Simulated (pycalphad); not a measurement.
Computed with pycalphad from the COST 507 light-alloy database (1999), at 1 atm. The database dates from 1999; later assessments differ in places, in temperatures and in the compounds included. The system is extrapolated from its subsystems; higher-order compounds may be missing. Kinetics are ignored, which matters at the lower temperatures.

Task: How does the equilibrium phase assembly of Mg-0.6869Al-0.6116Li-10.15Cu (wt.%) change on cooling from 1050 K to 350 K?

Result: 
```
T (K)                         phases above                         phases below
-----  -----------------------------------  -----------------------------------
879.3                               LIQUID                      HCP_A3 + LIQUID
775.2                      HCP_A3 + LIQUID          HCP_A3 + LAVES_C15 + LIQUID
757.1          HCP_A3 + LAVES_C15 + LIQUID  CUMG2 + HCP_A3 + LAVES_C15 + LIQUID
757.0  CUMG2 + HCP_A3 + LAVES_C15 + LIQUID           CUMG2 + HCP_A3 + LAVES_C15
```
Changes were sought between steps of 25 K, so a narrower field can be missed.

Database names, with the compositions (at.%) that they take in these runs: LAVES_C15: Cu 45-47 Mg 33 Al 19-22; CUMG2: Mg 67 Cu 33. HCP_A3 is hcp.
